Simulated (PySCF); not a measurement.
Gas-phase reaction: Ga(CH3)3 + C2H2 (acetylene) = GaH + 5 CH2

Energies from PySCF, thermal terms from the rigid-rotor harmonic-oscillator model, ideal gas at 1 bar. † marks an energy on the PBE0/def2-TZVP geometry and frequencies; other levels use their own. 6-31G* has spherical d functions here. Open shells (unrestricted): CH2 (multiplicity 3); the rest are closed-shell singlets. B3LYP is the form with VWN-RPA correlation. Ga: all electrons, no relativistic terms. Methyl groups turn as free rotors in Ga(CH3)3. GaH: computed as isolated molecules; such fragments, hydroxides, amides, oligomers or adducts are transient or little studied in the gas. The harmonic model lacks anharmonicity and excited electronic states, which grow with temperature; levels with a mode under 35 cm⁻¹ are left out.

ΔH° and ΔS° at 298 K: B3LYP/6-31G* 1880 kJ, 620 J/K; B3LYP/def2-TZVP† 1876 kJ, 620 J/K; BLYP/def2-TZVP† 1876 kJ, 620 J/K.

Q: With the heat capacities included, give log10 K (1 bar) at 500, 600, 800, 1400, 1600 K from B3LYP/6-31G*, B3LYP/def2-TZVP†, BLYP/def2-TZVP†.

A: 
```
T (K)  B3LYP/6-31G*  B3LYP/def2-TZVP†  BLYP/def2-TZVP†
-----  ------------  ----------------  ---------------
500          -163.8            -163.4           -163.4
600          -131.0            -130.6           -130.6
800           -89.9             -89.6            -89.7
1400          -37.3             -37.2            -37.2
1600          -28.7             -28.5            -28.5
```
